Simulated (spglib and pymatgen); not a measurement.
Space group P4/mmm (No. 123); a = 4.1646 Å, b = 4.1646 Å, c = 8.7689 Å, α = 90.00°, β = 90.00°, γ = 90.00°

```json
[
 {"atom": "Ba", "site": "1a", "symmetry": "4/mmm", "x": "0.0000", "y": "0.0000", "z": "0.0000"},
 {"atom": "Cu", "site": "4i", "symmetry": "2mm.", "x": "0.0000", "y": "0.5000", "z": "0.3414"},
 {"atom": "Cu", "site": "1d", "symmetry": "4/mmm", "x": "0.5000", "y": "0.5000", "z": "0.5000"},
 {"atom": "Cu", "site": "1b", "symmetry": "4/mmm", "x": "0.0000", "y": "0.0000", "z": "0.5000"},
 {"atom": "As", "site": "2h", "symmetry": "4mm", "x": "0.5000", "y": "0.5000", "z": "0.2024"}
]
```

Expand the sites to the full conventional cell.

9 atoms, in fractional coordinates:

```
atom       x       y       z
----  ------  ------  ------
Ba    0.0000  0.0000  0.0000
Cu    0.0000  0.5000  0.3414
Cu    0.0000  0.5000  0.6586
Cu    0.5000  0.0000  0.3414
Cu    0.5000  0.0000  0.6586
Cu    0.5000  0.5000  0.5000
Cu    0.0000  0.0000  0.5000
As    0.5000  0.5000  0.2024
As    0.5000  0.5000  0.7976
```

Structure: Materials Project mp-505215, relaxed with DFT. Analysis: spglib and pymatgen, 0.01 Å.
